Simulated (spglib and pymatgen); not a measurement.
# HoAl3Cu: a form to analyse

```yaml
crystal:
  lattice:
    - [-2.04831, 2.04831, 5.30987]
    - [2.04831, -2.04831, 5.30987]
    - [2.04831, 2.04831, -5.30987]
  atoms:
    - { symbol: Ho, position: [0.99542, 0.99542, 0.00000] }
    - { symbol: Al, position: [0.40155, 0.40155, 0.00000] }
    - { symbol: Al, position: [0.74208, 0.24208, 0.50000] }
    - { symbol: Al, position: [0.24208, 0.74208, 0.50000] }
    - { symbol: Cu, position: [0.61998, 0.61998, 0.00000] }
```

Task: Give the reciprocal lattice vectors (with 2π) and the volume of the Brillouin zone.

Result: rows in 1/Å:
```
0.0000  1.5337  0.5917
1.5337  0.0000  0.5917
1.5337  1.5337  0.0000
```

Zone volume 2.784 Å⁻³.

Task: How many irreducible k-points remain of a Γ-centred 16×16×16 mesh, with time reversal?

Result: 349 of 4096.

Task: Which high-symmetry points and path would a band plot use?

Result: One answer among several that fit: the path of Hinuma et al. (seekpath, lattice type tI2): Γ–X, X–P, P–N, N–Γ, Γ–M, M–S, S_0–Γ, X–R, G–M.

| point | k1 | k2 | k3 |
|---|---|---|---|
| Γ | 0.0000 | 0.0000 | 0.0000 |
| X | 0.0000 | 0.0000 | 0.5000 |
| P | 0.2500 | 0.2500 | 0.2500 |
| N | 0.0000 | 0.5000 | 0.0000 |
| M | 0.5000 | 0.5000 | -0.5000 |
| S | 0.2872 | 0.7128 | -0.2872 |
| S_0 | -0.2872 | 0.2872 | 0.2872 |
| R | -0.0744 | 0.0744 | 0.5000 |
| G | 0.5000 | 0.5000 | -0.0744 |

Coordinates from mp-1224113 of the Materials Project (computed, not measured). Worked out with spglib and pymatgen to 0.01 Å.
